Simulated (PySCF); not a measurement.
Gas-phase reaction: BH₂F = B + H + HF

Computed with PySCF and rigid-rotor harmonic-oscillator thermochemistry at 1 bar. † marks an energy on the PBE0/def2-TZVP geometry and frequencies; other levels use their own. MP2 and CCSD(T) freeze the core. 6-31G* has spherical d functions here. Open shells (unrestricted): B (multiplicity 2, electronic degeneracy 6), H (multiplicity 2); the rest are closed-shell singlets. Spin-orbit splitting is ignored; it lowers the true energy and changes the entropy of B. B3LYP is the form with VWN-RPA correlation. BH₂F: computed as isolated molecules; such fragments, hydroxides, amides, oligomers or adducts are transient or little studied in the gas. MP2 isn't extrapolated to the basis-set limit; its ΔH°(298 K) is 841.0 kJ in def2-SVP and 825.8 kJ in def2-TZVPP. CCSD(T) isn't extrapolated to the basis-set limit; its ΔH°(298 K) is 823.7 kJ in def2-SVP and 809.6 kJ in def2-TZVPP. The harmonic model lacks anharmonicity and excited electronic states, which grow with temperature; levels with a mode under 35 cm⁻¹ are left out.

ΔH° and ΔS° at 298 K: B3LYP/6-31G* 901 kJ, 220 J/K; BLYP/def2-TZVP† 837 kJ, 219 J/K; CCSD(T)/def2-SVP† 824 kJ, 219 J/K; MP2/def2-SVP† 841 kJ, 219 J/K; PBE/def2-TZVP† 844 kJ, 219 J/K.

### Question
With the heat capacities included, give log10 K (1 bar) at 800, 1000, 1400, 1800, 2000 K from B3LYP/6-31G*, BLYP/def2-TZVP†, CCSD(T)/def2-SVP†, MP2/def2-SVP†, PBE/def2-TZVP†.

### Answer
| T (K) | B3LYP/6-31G* | BLYP/def2-TZVP† | CCSD(T)/def2-SVP† | MP2/def2-SVP† | PBE/def2-TZVP† |
|---|---|---|---|---|---|
| 800 | -46.8 | -42.7 | -41.8 | -43.0 | -43.2 |
| 1000 | -34.9 | -31.6 | -30.9 | -31.8 | -32.0 |
| 1400 | -21.3 | -19.0 | -18.4 | -19.1 | -19.2 |
| 1800 | -13.7 | -11.9 | -11.5 | -12.0 | -12.1 |
| 2000 | -11.0 | -9.4 | -9.1 | -9.5 | -9.6 |
